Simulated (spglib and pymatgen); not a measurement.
```cif
data_Ga36Ir12Tb8
_chemical_formula_sum 'Tb8 Ga36 Ir12'
_space_group_name_H-M_alt 'Cmcm'
_space_group_IT_number 63
_space_group_name_Hall '-C 2c 2'
_cell_length_a 12.98335
_cell_length_b 7.52569
_cell_length_c 9.46909
_cell_angle_alpha 90.000
_cell_angle_beta 90.000
_cell_angle_gamma 90.000
loop_
_atom_site_label
_atom_site_type_symbol
_atom_site_symmetry_multiplicity
_atom_site_Wyckoff_symbol
_atom_site_fract_x
_atom_site_fract_y
_atom_site_fract_z
_atom_site_occupancy
Tb1 Tb 8 g 0.33567 0.33355 0.25000 1
Ga1 Ga 4 c 0.00000 0.13014 0.25000 1
Ga2 Ga 16 h 0.16670 0.16779 0.07857 1
Ga3 Ga 8 f 0.00000 0.66616 0.06637 1
Ga4 Ga 8 g 0.10309 0.44119 0.25000 1
Ir1 Ir 8 e 0.32865 0.00000 0.00000 1
Ir2 Ir 4 a 0.00000 0.00000 0.00000 1
```

Which lines does a powder of this crystal give with Cu Kα radiation (λ = 1.54184 Å)?

Simulated powder pattern, Cu Kα, λ = 1.54184 Å (kinematic, ideal powder, no thermal factors, no anomalous dispersion; the 30 strongest lines at most, above 1 %, up to 2θ = 90°):

```json
[
 {"2θ (°)": "18.74", "d (Å)": "4.735", "I/Imax (%)": "19", "hkl": "(002)"},
 {"2θ (°)": "23.72", "d (Å)": "3.752", "I/Imax (%)": "22", "hkl": "(310)"},
 {"2θ (°)": "30.34", "d (Å)": "2.946", "I/Imax (%)": "34", "hkl": "(022)"},
 {"2θ (°)": "30.40", "d (Å)": "2.940", "I/Imax (%)": "69", "hkl": "(312)"},
 {"2θ (°)": "37.18", "d (Å)": "2.418", "I/Imax (%)": "37", "hkl": "(023)"},
 {"2θ (°)": "37.23", "d (Å)": "2.415", "I/Imax (%)": "75", "hkl": "(313)"},
 {"2θ (°)": "37.82", "d (Å)": "2.379", "I/Imax (%)": "14", "hkl": "(421)"},
 {"2θ (°)": "38.01", "d (Å)": "2.367", "I/Imax (%)": "37", "hkl": "(004)"},
 {"2θ (°)": "41.44", "d (Å)": "2.179", "I/Imax (%)": "12", "hkl": "(512)"},
 {"2θ (°)": "41.61", "d (Å)": "2.170", "I/Imax (%)": "100", "hkl": "(330)"},
 {"2θ (°)": "41.74", "d (Å)": "2.164", "I/Imax (%)": "49", "hkl": "(600)"},
 {"2θ (°)": "45.26", "d (Å)": "2.004", "I/Imax (%)": "16", "hkl": "(024)"},
 {"2θ (°)": "45.30", "d (Å)": "2.002", "I/Imax (%)": "31", "hkl": "(314)"},
 {"2θ (°)": "46.00", "d (Å)": "1.973", "I/Imax (%)": "27", "hkl": "(332)"},
 {"2θ (°)": "46.12", "d (Å)": "1.968", "I/Imax (%)": "13", "hkl": "(602)"},
 {"2θ (°)": "52.33", "d (Å)": "1.748", "I/Imax (%)": "14", "hkl": "(042)"},
 {"2θ (°)": "52.47", "d (Å)": "1.744", "I/Imax (%)": "28", "hkl": "(622)"},
 {"2θ (°)": "57.62", "d (Å)": "1.600", "I/Imax (%)": "25", "hkl": "(334)"},
 {"2θ (°)": "57.72", "d (Å)": "1.597", "I/Imax (%)": "12", "hkl": "(604)"},
 {"2θ (°)": "63.97", "d (Å)": "1.455", "I/Imax (%)": "12", "hkl": "(026)"},
 {"2θ (°)": "64.00", "d (Å)": "1.455", "I/Imax (%)": "24", "hkl": "(316)"},
 {"2θ (°)": "68.97", "d (Å)": "1.362", "I/Imax (%)": "12", "hkl": "(352)"},
 {"2θ (°)": "69.06", "d (Å)": "1.360", "I/Imax (%)": "13", "hkl": "(642)"},
 {"2θ (°)": "69.22", "d (Å)": "1.357", "I/Imax (%)": "12", "hkl": "(912)"},
 {"2θ (°)": "72.99", "d (Å)": "1.296", "I/Imax (%)": "12", "hkl": "(353)"},
 {"2θ (°)": "73.08", "d (Å)": "1.295", "I/Imax (%)": "12", "hkl": "(643)"},
 {"2θ (°)": "73.23", "d (Å)": "1.293", "I/Imax (%)": "12", "hkl": "(913)"},
 {"2θ (°)": "76.12", "d (Å)": "1.251", "I/Imax (%)": "15", "hkl": "(930)"},
 {"2θ (°)": "79.23", "d (Å)": "1.209", "I/Imax (%)": "16", "hkl": "(046)+(932)"},
 {"2θ (°)": "79.34", "d (Å)": "1.208", "I/Imax (%)": "19", "hkl": "(626)"}
]
```

The structure is the DFT-relaxed one (GGA, GGA+U or r2SCAN) of Materials Project entry mp-1208535. Analysis: spglib and pymatgen, 0.01 Å.
